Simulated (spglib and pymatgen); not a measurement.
Film: CsO2, Cmmm (No. 65), a = 4.7937 Å, b = 6.5385 Å, c = 4.0077 Å, α = β = γ = 90.00°.

Substrate: ZnO, P6₃mc (No. 186), a = b = 3.2373 Å, c = 5.2221 Å, α = β = 90.00°, γ = 120.00°; face (100).

Q: How well do low-index faces of CsO2 match ZnO (100)? Give a small common cell within about 3 % in length and 1 % in angle.

A: This is not unique; one that fits is lattice matching after Zur and McGill, cells up to 250 Å², about 3 % in length and 1 % in angle, strain as put on the film; geometry alone, chemistry at the interface ignored.

| film face | film meshes | substrate meshes | area (Å²) | side 1 (Å) | side 2 (Å) | angle (°) | strain 1 (%) | strain 2 (%) |
|---|---|---|---|---|---|---|---|---|
| (100) | 4 | 6 | 101.4 | 6.47 | 15.67 | 90.0 | -1.0 | -2.3 |
| (010) | 8 | 9 | 152.2 | 9.71 | 15.67 | 90.0 | +1.3 | -2.3 |
| (001) | 11 | 10 | 169.1 | 6.47 | 26.31 | 82.9 | -1.0 | -1.0 |
| (110) | 10 | 10 | 169.1 | 8.32 | 20.33 | 89.3 | +2.6 | +1.4 |

ZnO: Coordinates from mp-2133 of the Materials Project (computed, not measured).

The structure is the DFT-relaxed one (GGA, GGA+U or r2SCAN) of Materials Project entry mp-1181502. By spglib and pymatgen, symprec 0.01 Å.
